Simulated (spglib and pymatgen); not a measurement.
## KTiCl3 structure problem

Space group P6₃ (No. 173); a = b = 12.631 Å, c = 5.634 Å, α = β = 90.00°, γ = 120.00°

| atom | site | symmetry | x | y | z |
|---|---|---|---|---|---|
| K | 6c | 1 | 0.3379 | 0.0040 | 0.1768 |
| Ti | 2a | 3.. | 0.0000 | 0.0000 | 0.0121 |
| Ti | 2b | 3.. | 0.3333 | 0.6667 | 0.3556 |
| Ti | 2b | 3.. | 0.6667 | 0.3333 | 0.4077 |
| Cl | 6c | 1 | 0.3039 | 0.4838 | 0.1324 |
| Cl | 6c | 1 | 0.6399 | 0.1609 | 0.1305 |
| Cl | 6c | 1 | 0.1808 | 0.1447 | 0.2621 |

**Question.** Which reflections appear in the electron diffraction pattern down [010]?

**Answer.** one of each Friedel pair, out to 0.49 1/Å (kinematic intensities, thin crystal, no double diffraction; above 0.5 % of the strongest):

```tsv
hkl	g (1/Å)	d (Å)	I (%)
201	0.255	3.924	0.6
2 0 -1	0.255	3.924	0.6
300	0.274	3.646	31
301	0.327	3.061	14
3 0 -1	0.327	3.061	14
002	0.355	2.817	69
102	0.367	2.728	1.9
1 0 -2	0.367	2.728	1.9
202	0.399	2.504	3.1
2 0 -2	0.399	2.504	3.1
401	0.406	2.460	1.5
4 0 -1	0.406	2.460	1.5
302	0.449	2.229	2.5
3 0 -2	0.449	2.229	2.5
501	0.490	2.039	0.6
5 0 -1	0.490	2.039	0.6
```

The structure is the DFT-relaxed one (GGA, GGA+U or r2SCAN) of Materials Project entry mp-568270. Analysis: spglib and pymatgen, 0.01 Å.
